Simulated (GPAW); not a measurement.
# N K ELNES/XANES of rock-salt (TiN)₁₋ₓ(TaN)ₓ at x = 0.25 from DFT

What does the N K edge look like in rock-salt (TiN)₁₋ₓ(TaN)ₓ at x = 0.25?

Program: GPAW 26.7.0. Level of theory: X-ray absorption from dipole matrix elements to empty bands, plane-wave PAW LDA, without spin-orbit coupling. Results are calculated unless marked as measured.

## (1) The starting structure

The cell holds 16 atoms: 6 Ti, 8 N and 2 Ta. Cell: a = 6.032 Å, b = 6.032 Å, c = 6.032 Å, α = 60.0°, β = 60.0°, γ = 60.0°. 16-atom rock-salt cell, 2 of 8 Ti sites taken by Ta at random, lattice constants typed for the ends and interpolated (Vegard).

## (2) Relaxation

The cell was built by hand, so its atoms are relaxed first: near-edge features follow bond lengths closely.

File relax.py:

```python
import numpy as np
from ase import Atoms
from ase.parallel import parprint, paropen
from gpaw import GPAW, PW, FermiDirac, Mixer, MixerDif, setup_paths
from ase.optimize import BFGS

atoms = Atoms('TiNTaNTiNTiNTaNTiNTiNTiN',
    cell=[[0, 4.265, 4.265],
     [4.265, 0, 4.265],
     [4.265, 4.265, 0]],
    scaled_positions=[[0.999063, 0.998457, 0.000236],
     [0.751636, 0.248918, 0.248194],
     [0.995547, 0.995439, 0.501297],
     [0.753271, 0.248568, 0.748953],
     [0.000686, 0.500874, 0.0031],
     [0.751979, 0.748153, 0.25095],
     [0.001471, 0.498463, 0.500642],
     [0.749608, 0.746251, 0.751217],
     [0.496727, 0.005573, 0.000303],
     [0.250606, 0.250264, 0.249916],
     [0.498731, 0.002059, 0.496075],
     [0.247956, 0.247537, 0.748774],
     [0.500812, 0.50171, 0.998189],
     [0.249544, 0.747484, 0.248616],
     [0.49852, 0.498962, 0.498171],
     [0.247132, 0.750779, 0.750108]],
    pbc=True)
atoms.calc = GPAW(legacy_gpaw=True, mode=PW(500, force_complex_dtype=True), xc='LDA', setups={},
    kpts={'size': (5, 5, 5), 'gamma': True}, occupations=FermiDirac(0.08),
    charge=0, mixer=Mixer(0.1, 5, 50), maxiter=150,
    convergence={'density': 0.0001, 'eigenstates': 1e-6}, txt='relax.txt')
steps = []
opt = BFGS(atoms, logfile='-')
opt.attach(lambda: steps.append([atoms.get_potential_energy(), float(np.linalg.norm(atoms.get_forces(), axis=1).max())]))
done = opt.run(fmax=0.05, steps=30)
out = dict(done=bool(done), steps=steps, frac=atoms.get_scaled_positions().tolist())
import json
with paropen('out.json', 'w') as f:
    json.dump(out, f)
```

Run with:

```bash
> OMP_NUM_THREADS=1 mpirun -n 4 gpaw python relax.py
```

Numbers of over 12 decimals in the logs are rounded to 6 here.

Log:

```text
Input parameters:
  convergence: {density: 0.0001,
                eigenstates: 1e-06}
  kpts: {gamma: True,
         size: (5, 5, 5)}
  maxiter: 150
  mixer: {backend: pulay,
          beta: 0.1,
          method: separate,
          nmaxold: 5,
          weight: 50}
  mode: {ecut: 500.0,
         force_complex_dtype: True,
         name: pw}
  occupations: {fixmagmom: False,
                name: fermi-dirac,
[...]
Forces in eV/Ang:
[...]
14 Ti    0.00423   -0.00192   -0.00570
 15 N     0.02307   -0.03040   -0.01227
Step     Time          Energy          fmax
BFGS:    0 02:27:57     -163.796599        0.476897
BFGS:    1 02:28:59     -163.812413        0.329260
BFGS:    2 02:30:23     -163.832968        0.127316
BFGS:    3 02:31:18     -163.834507        0.088655
BFGS:    4 02:32:13     -163.836020        0.067094
BFGS:    5 02:33:14     -163.837256        0.040083
[key lines of the parts left out:]
Converged after 8 iterations.
Dipole moment: (0.352068, 0.179061, 0.460019) |e|*Ang
Free energy:   -163.837256
Fermi level: 13.05757
```

It took 8.2 min on 4 MPI ranks of Arm Neoverse V2, shared host; peak memory 0.47 GiB; 33 min of CPU time.

In 5 steps the energy fell by 40 meV (energies extrapolated to zero smearing) and the largest force to 0.040 eV/Å. Atom 3 (Ta; the text counts from 1, the script from 0) is among those that moved most, by 0.03 Å.

## (3) Ground state of the crystal

The ground state comes first: it tells whether the system has a gap, which decides how the excited electron is treated.

File scf.py:

```python
import numpy as np
from ase import Atoms
from ase.parallel import parprint, paropen
from gpaw import GPAW, PW, FermiDirac, Mixer, MixerDif, setup_paths
from gpaw.test import gen
setup_paths.insert(0, '.')
gen('N', name='nch1s', xcname='LDA', corehole=(1, 0, 0), write_xml=True)
from gpaw.mpi import world
world.barrier()

atoms = Atoms('TiNTaNTiNTiNTaNTiNTiNTiN',
    cell=[[0, 4.265, 4.265],
     [4.265, 0, 4.265],
     [4.265, 4.265, 0]],
    scaled_positions=[[0.9997118, 0.9992752, 0.9999413],
     [0.7477637, 0.2510055, 0.2481118],
     [0.9992399, 0.9989926, 0.4997965],
     [0.7492705, 0.2534529, 0.7496243],
     [0.9996228, 0.499114, 0.0007102],
     [0.7508864, 0.7478163, 0.2512187],
     [0.000196, 0.4984813, 0.4999158],
     [0.749548, 0.7454925, 0.7496168],
     [0.4990586, 0.9997801, 0.9997222],
     [0.2494044, 0.2534458, 0.2498079],
     [0.4993592, 0.9992334, 0.4987943],
     [0.2481848, 0.2510452, 0.7483017],
     [0.5001522, 0.5001598, 0.9993099],
     [0.2496606, 0.7450952, 0.2496876],
     [0.4996182, 0.4994571, 0.4992982],
     [0.2513823, 0.74766, 0.7510247]],
    pbc=True)
atoms.calc = calc = GPAW(legacy_gpaw=True, mode=PW(500, force_complex_dtype=True), xc='LDA', setups={3: 'nch1s'},
    kpts={'size': (4, 4, 4), 'gamma': True}, occupations=FermiDirac(0.05),
    charge=0, mixer=Mixer(0.1, 5, 50), maxiter=150,
    convergence={'density': 0.0001, 'eigenstates': 1e-6}, txt='scf.txt')
energy = atoms.get_potential_energy() + calc.get_reference_energy()
ef = calc.get_fermi_level()
out = dict(energy=energy, fermi=ef, forces=atoms.get_forces().tolist())
parprint(f'all-electron energy {energy:.4f} eV, Fermi level {ef:.4f} eV')
ev = np.array([[calc.get_eigenvalues(k, s) for k in range(len(calc.get_ibz_k_points()))] for s in range(calc.get_number_of_spins())])
out['homo'], out['lumo'], out['counts'] = ev[ev < ef].max(), ev[ev > ef].min(), sorted(set((ev < ef).sum((0, 2)).tolist()))
out['filled'] = (ev[:, 0] < ef).sum(1).tolist()
import json
with paropen('out.json', 'w') as f:
    json.dump(out, f)
```

Run with:

```bash
> OMP_NUM_THREADS=1 mpirun -n 4 gpaw python scf.py
```

Log:

```text
Input parameters:
  convergence: {density: 0.0001,
                eigenstates: 1e-06}
  kpts: {gamma: True,
         size: (4, 4, 4)}
  maxiter: 150
  mixer: {backend: pulay,
          beta: 0.1,
          method: separate,
          nmaxold: 5,
          weight: 50}
  mode: {ecut: 500.0,
         force_complex_dtype: True,
         name: pw}
  occupations: {fixmagmom: False,
                name: fermi-dirac,
                width: 0.05}
  setups: {3: nch1s}

Initialize ...

[... PAW data sets ...]

Reference energy: -998655.329068  # eV

Spin-paired calculation

[... convergence settings ...]
Symmetries present (total): 1
  [... symmetry matrices ...]

64 k-points: 4 x 4 x 4 Monkhorst-Pack grid + [1/8,1/8,1/8]
36 k-points in the irreducible part of the Brillouin zone
       k-points in crystal coordinates                weights
   0:     0.00000000    0.00000000    0.00000000          1/64
   1:     0.00000000    0.00000000    0.25000000          2/64
   2:     0.00000000    0.00000000    0.50000000          1/64
   3:     0.00000000    0.25000000   -0.25000000          2/64
   4:     0.00000000    0.25000000    0.00000000          2/64
   5:     0.00000000    0.25000000    0.25000000          2/64
   6:     0.00000000    0.25000000    0.50000000          2/64
   7:     0.00000000    0.50000000    0.00000000          1/64
   8:     0.00000000    0.50000000    0.25000000          2/64
   9:     0.00000000    0.50000000    0.50000000          1/64
          ...
  35:     0.50000000    0.50000000    0.50000000          1/64

Wave functions: Plane wave expansion
  Cutoff energy: 500.000 eV
  Number of coefficients (min, max): 3839, 3972
  Pulay-stress correction: 0.000000 eV/Ang^3 (de/decut=0.000000)
  Using FFTW library
  Wavefunction extrapolation:
    Improved wavefunction reuse through dual PAW basis

Occupation numbers: Fermi-Dirac:
  width: 0.0500  # eV

Eigensolver
   Davidson(niter=2)

Densities:
  Coarse grid: 32*32*32 grid
  Fine grid: 64*64*64 grid
  Total Charge: 0.000000

Density mixing:
  Method: separate
  Backend: pulay
  Linear mixing parameter: 0.1
  old densities: 5
  Width of damping distribution: 1.1
  Damping of long wavelength oscillations: 50

[... Hamiltonian set-up ...]
Number of atoms: 16
Number of atomic orbitals: 136
Number of bands in calculation: 87
Number of valence electrons: 138
Bands to converge: occupied

... initialized

Initializing position-dependent things.

Density initialized from atomic densities
Creating initial wave functions:
  87 bands from LCAO basis set

                           Ti
                    Ta

                    N     Ta
        Ti    N    Ti
               N    Ti
        N     Ti   N

            N
              N
       N    Ti

Atomic positions and initial magnetic moments

Positions:
   0 Ti     8.526658    8.528520    8.525680    ( 0.0000,  0.0000,  0.0000)
   1 N      2.128735    4.247409    4.259751    ( 0.0000,  0.0000,  0.0000)
   2 Ta     6.392336    6.393390    8.522462    ( 0.0000,  0.0000,  0.0000)
   3 N      4.278124    6.392786    4.276615    ( 0.0000,  0.0000,  0.0000)
   4 Ti     2.131750    4.266420    6.392112    ( 0.0000,  0.0000,  0.0000)
   5 N      4.260884    4.273978    6.391967    ( 0.0000,  0.0000,  0.0000)
   6 Ti     4.258164    2.132977    2.126859    ( 0.0000,  0.0000,  0.0000)
[...]
13 N      4.242749    2.129720    4.242633    ( 0.0000,  0.0000,  0.0000)
  14 Ti     4.259691    4.260378    4.261056    ( 0.0000,  0.0000,  0.0000)
  15 N      6.391890    4.275266    4.260915    ( 0.0000,  0.0000,  0.0000)

Unit cell:
           periodic     x           y           z      points  spacing
  1. axis:    yes    0.000000    4.265000    4.265000    32     0.1539
  2. axis:    yes    4.265000    0.000000    4.265000    32     0.1539
  3. axis:    yes    4.265000    4.265000    0.000000    32     0.1539

  Lengths:   6.031621   6.031621   6.031621
  Angles:   60.000000  60.000000  60.000000

Effective grid spacing dv^(1/3) = 0.1679

iter:   1  -178.162779
iter:   2  -169.746075   -0.45  -0.99
iter:   3  -163.208385   +0.27  -1.12
iter:   4  -163.808336   -0.50  -1.58
iter:   5  -166.258582   -0.60  -1.61
iter:   6  -163.934859   -0.46  -1.39
iter:   7  -164.025851   -1.20  -2.29
iter:   8  -164.048613   -1.73  -2.20
[...]
iter:  12  -164.074653   -0.71  -2.00
iter:  13  -163.912091   -2.00  -2.14
iter:  14  -163.888248   -2.03  -2.45
iter:  15  -163.900485c  -2.20  -2.65
iter:  16  -163.878030c  -3.71  -2.60
iter:  17  -163.902335c  -2.02  -2.94
iter:  18  -163.874303c  -2.83  -2.54
iter:  19  -163.874543c  -3.75  -3.77
iter:  20  -163.874470c  -4.54  -3.70
iter:  21  -163.874353c  -5.19  -3.70
iter:  22  -163.874356c  -5.90  -4.50c
iter:  23  -163.874356c  -6.17c -4.73c

Converged after 23 iterations.

Dipole moment: (0.352361, 0.178714, 0.460338) |e|*Ang

Energy contributions relative to reference atoms: (reference = -998655.329068)

Kinetic:       +117.983145
Potential:     -120.136178
External:        +0.000000
XC:            -160.360162
Entropy (-ST):   -0.061016
Local:           -1.330651
SIC:             +0.000000
--------------------------
Free energy:   -163.904864
Extrapolated:  -163.874356

Showing only first 2 kpts
 Kpt  Band  Eigenvalues  Occupancy
  0    67     12.07516    2.00000
  0    68     12.07593    2.00000
  0    69     12.10534    2.00000
  0    70     13.49001    0.00005

  1    67     12.48397    1.99986
  1    68     12.49818    1.99982
  1    69     12.68210    1.99276
  1    70     13.90573    0.00000

Fermi level: 12.96297

No gap
No difference between direct/indirect transitions

Forces in eV/Ang:
  0 Ti   -0.00171   -0.00677   -0.00194
  1 N    -0.00845    0.01718    0.00450
  2 Ta   -0.00389    0.00146    0.01836
  3 N     0.00718    0.02399    0.01948
  4 Ti   -0.01502   -0.02101    0.00740
  5 N    -0.00356    0.01982    0.01610
  6 Ti    0.01395   -0.02243    0.01103
[...]
13 N    -0.00063   -0.00628   -0.01463
 14 Ti    0.00511   -0.00274   -0.00761
 15 N     0.02202   -0.01072   -0.01109
Scalar-relativistic atomic LDA calculation for N (Nitrogen, Z=7)
Core hole in 1s state (1s occupation: 2.0)
300 radial gridpoints.
|------------------------------------------------|
|------------------------------------------------|
[... the atom generator's iteration count ...]

Energy contributions:
-------------------------
Kinetic:      +53.816217
XC:            -6.142385
Potential:   -101.727472
-------------------------
Total:        -54.053639

state      eigenvalue         ekin         rmax
-----------------------------------------------
1s^2.0 :   -14.019608    21.782698        0.149
2s^2.0 :    -0.676924     2.368146        1.016
2p^3.0 :    -0.265967     1.838177        0.965
-----------------------------------------------
(units: Bohr and Hartree)

Generating PAW setup
Kinetic energy of the core from tauc = 43.592016
Cutoffs:
rc(s)=1.140
rc(p)=1.000
rc(d)=1.090
rc(vbar)=1.120
rc(comp)=1.090
rc(nct)=1.140

Kinetic energy of the core states: 43.565395
Charge: 0.0
Core electrons: 2.0
Valence electrons: 5.0
Pseudo-core charge: 0.013034
Shape function alpha=8.417
Pseudo-electron charge 5.012684
state    eigenvalue         norm
--------------------------------
2s(2) :    -0.676924     1.071713
*s    :     0.323076
2p(3) :    -0.265967     0.952074
*p    :     0.734033
*d    :     0.000000
--------------------------------

Diagonalizing with gridspacing h=0.050

state   all-electron     PAW
-------------------------------
2s:      -0.676924    -0.677975
2p:      -0.265967    -0.268121
*d:                    0.048644
*f:                    0.076426
-------------------------------
all-electron energy -998819.2034 eV, Fermi level 12.9630 eV
```

It took 2 min on 4 MPI ranks; peak memory 0.4 GiB.

The mesh shows no gap, so the system is treated as a metal and the core electron is put at the Fermi level (neutral cell).

## (4) Reference energy of the cell

The photon energy needs a difference of total energies, so the cell and mesh of the coming hole run are first run without a hole.

Edit scf.py of step 3 so:

```diff
@@ -32,3 +32,3 @@
 atoms.calc = calc = GPAW(legacy_gpaw=True, mode=PW(500, force_complex_dtype=True), xc='LDA', setups={3: 'nch1s'},
-    kpts={'size': (4, 4, 4), 'gamma': True}, occupations=FermiDirac(0.05),
+    kpts={'size': (5, 5, 5), 'gamma': True}, occupations=FermiDirac(0.1),
     charge=0, mixer=Mixer(0.1, 5, 50), maxiter=150,
```

Log:

```text
Input parameters:
  convergence: {density: 0.0001,
                eigenstates: 1e-06}
  kpts: {gamma: True,
         size: (5, 5, 5)}
  maxiter: 150
  mixer: {backend: pulay,
          beta: 0.1,
          method: separate,
          nmaxold: 5,
          weight: 50}
  mode: {ecut: 500.0,
         force_complex_dtype: True,
         name: pw}
  occupations: {fixmagmom: False,
                name: fermi-dirac,
[...]
2s(2) :    -0.676924     1.071713
*s    :     0.323076
2p(3) :    -0.265967     0.952074
*p    :     0.734033
*d    :     0.000000
--------------------------------

Diagonalizing with gridspacing h=0.050

state   all-electron     PAW
-------------------------------
2s:      -0.676924    -0.677975
2p:      -0.265967    -0.268121
*d:                    0.048644
*f:                    0.076426
-------------------------------
all-electron energy -998819.0768 eV, Fermi level 13.0558 eV
[key lines of the parts left out:]
Converged after 29 iterations.
Dipole moment: (0.351997, 0.178275, 0.459980) |e|*Ang
Free energy:   -163.889250
Fermi level: 13.05581
```

Run time: 4.1 min. Hardware: 4 MPI ranks; peak memory 0.47 GiB.

Reference energy: -998819.077 eV with the cores included.

(Continued in part 2 of 3.)

[Banner, clock and machine lines of the logs are left out without a mark of their own.]

[Logs are printed without paths, hosts, clocks, repeated set-up lines and the standing remarks that a program may print on its own settings, such as how far it seeks lower states.]

[Hosts, paths, dates, database ids (printed as entryN), source tags and the programs' standing remarks are cut or masked in the printed files.]

[Lists of maxima count a maximum above −3 eV only where it reaches 4 % of the highest in the window and stands out from its surroundings by 2 % of it (1.5 % where it reaches 55 %); shoulders and weaker maxima are passed over, and of the rest the first, up to two pre-edge ones and the few strongest are named.]
